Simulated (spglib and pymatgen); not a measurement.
Space group P4₂/mbc (No. 135); a = 6.7971 Å, b = 6.7971 Å, c = 7.5313 Å, α = 90.00°, β = 90.00°, γ = 90.00°

```
atom  site  symmetry       x       y       z
----  ----  --------  ------  ------  ------
Tb      8g       ..2  0.1906  0.3094  0.2500
B       8h       m..  0.1511  0.0344  0.0000
B       8h       m..  0.4025  0.0951  0.0000
C       8h       m..  0.1774  0.0408  0.5000
```

Problem. What layers does a cut along (001) meet, and what is the surface unit cell?

Solution. Surface mesh 6.797 Å × 6.797 Å, angle 90.0°, area 46.20 Å². The stacking repeats (up to a lateral shift) every 7.531 Å. Layers (atoms within 0.1 Å grouped), per mesh:

```json
[
 {"layer": "1", "height (Å)": "0.00", "atoms": "B8 C4", "gap to next (Å)": "1.88"},
 {"layer": "2", "height (Å)": "1.88", "atoms": "Tb4", "gap to next (Å)": "1.88"},
 {"layer": "3", "height (Å)": "3.77", "atoms": "B8 C4", "gap to next (Å)": "1.88"},
 {"layer": "4", "height (Å)": "5.65", "atoms": "Tb4", "gap to next (Å)": "1.88"}
]
```

Coordinates from mp-15707 of the Materials Project (computed, not measured). By spglib and pymatgen, symprec 0.01 Å.
